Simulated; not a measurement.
Worked example: relaxation of cell and atoms of PtS2 (P-3m1, 3 atoms in the cell).

Method of the run: PBE, PAW files (plane waves).

The change in words: atoms on their sites; basis.ecutwfc: 30.9 Ry → 18.4 Ry; relax: default → cell and atoms. Reference geometry:
```
PtS2
1.0
    1.76115    -3.05040     0.00000
    1.76115     3.05040     0.00000
    0.00000     0.00000     5.01480
Pt S
1 2
Direct
  0.00000   0.00000   0.00997
  0.33333   0.66667   0.23000
  0.66667   0.33333   0.77000
```

Reference input (self-consistent single point, DFT, PBE, plane waves, PAW files): basis.ecutwfc = 30.9 Ry; kpoints.mp_grid.grid = 8 8 5; hamiltonian.xc = pbe; hamiltonian.pseudopotentials = {kind: paw} (the program's default PAW files); scf.occupations.method = fermi_dirac; scf.occupations.width = 0.0037 Ry. This run's input differs from it in these lines:

Input for the program:
```diff
@@ -7,3 +7,3 @@
   atoms:
-    - { symbol: Pt, position: [0.000000, 0.000000, 0.009970] }
+    - { symbol: Pt, position: [0.000000, 0.000000, 0.000000] }
     - { symbol: S, position: [0.333333, 0.666667, 0.230000] }
@@ -11,3 +11,3 @@
 basis:
-  ecutwfc: 30.9 Ry
+  ecutwfc: 18.4 Ry
 kpoints:
@@ -24,2 +24,4 @@
     width: 0.0037 Ry
+relax:
+  cell: {}
 output:
```

Output, abridged:

```
   [... SCF lines of the steps left out ...]
relax step   1: F+E_penalty+E_count = -14328.07892803 eV  Δ(F+E_penalty+E_count) = +0.000e0 eV  max|allowed force component| = 1.304e0 eV/Å  Δτ_max = 0.0000 Å  P = +13.264 GPa  Ω = 53.881 Å³  (7 SCF iters, dr2 threshold 1.00e-7 eV, accepted)
relax step   2: F+E_penalty+E_count = -14326.78871166 eV  Δ(F+E_penalty+E_count) = +1.290e0 eV  max|allowed force component| = 4.167e-2 eV/Å  Δτ_max = 0.0099 Å  P = -21.023 GPa  Ω = 59.623 Å³  energy of the carried Pulay correction = -1.109e0 eV  (6 [...]
   [... lines left out ...]
relax step 120: F+E_penalty+E_count = -14328.26679169 eV  Δ(F+E_penalty+E_count) = -1.182e-2 eV  max|allowed force component| = 6.088e-4 eV/Å  Δτ_max = 0.0012 Å  P = +0.010 GPa  Ω = 64.837 Å³  energy of the carried Pulay correction = -3.782e-2 eV  [...]
relax step 121: F+E_penalty+E_count = -14328.30301856 eV  Δ(F+E_penalty+E_count) = -3.623e-2 eV  max|allowed force component| = 1.137e-3 eV/Å  Δτ_max = 0.0000 Å  P = +0.121 GPa  Ω = 64.837 Å³  stress off target by 3.68e-1 GPa  SCF on the basis [...]
basis re-selected at this cell: Δ(F+E_penalty+E_count) = -3.623e-2 eV, ΔP = +0.111 GPa vs the last step
   [... lines left out ...]
Free energy (F): -14328.303019 eV
Fermi energy:    8.491938 eV
Error: variable-cell relaxation did not converge after 121 `relax_step` rows, as none of its last 44 fresh-basis SCF(s) at a relaxed cell met both thresholds with a finite energy. The last misses `relax.cell.stress_tol`: largest allowed force component 1.14e-3 eV/Å (`relax.f_tol` 1.00e-2 eV/Å), stress off the target on the free part of the cell 3.68e-1 GPa (`relax.cell.stress_tol` 5.00e-2 GPa), F+E_penalty+E_count -14328.30301856 eV. The closest is row 121, whose structure comes with this error. Larger ratio of force or stress to its threshold at each such SCF whose figures are numbers: 88.685, 45.993, 32.093, 28.274, 22.450, 18.504, 18.418, 19.521, 20.873, 21.066, 20.397, 17.723, [...]
   [... lines left out ...]
to start a new deck from the relaxed geometry:
  cell:  # Å, volume = 64.8369 Å³
    - [1.7943617094068807, -3.107925647848859, 1.1604982544371549e-17]
    - [1.7943617094068807, 3.107925647848859, 1.1604982544371943e-17]
    - [3.3044697573801803e-17, -1.3635226852635157e-32, 5.81315135653128]
  atoms:
    - { symbol: Pt, position: [1.4068915309990597e-33, -2.65493199190776e-33, -2.7025060134140553e-19] }
    - { symbol: S, position: [0.33333333333333326, 0.6666666666666666, 0.21070491539092312] }
    - { symbol: S, position: [0.6666666666666666, 0.33333333333333326, 0.7892950846090767] }
```

The relaxation ended unconverged. 

The starting cell has typed, rounded lattice constants, without a prior relaxation at this level. Its lattice was rescaled by up to half a per cent. The cutoff lies below the one recommended for these files.

Cost on one core of a shared machine: roughly 3 min.
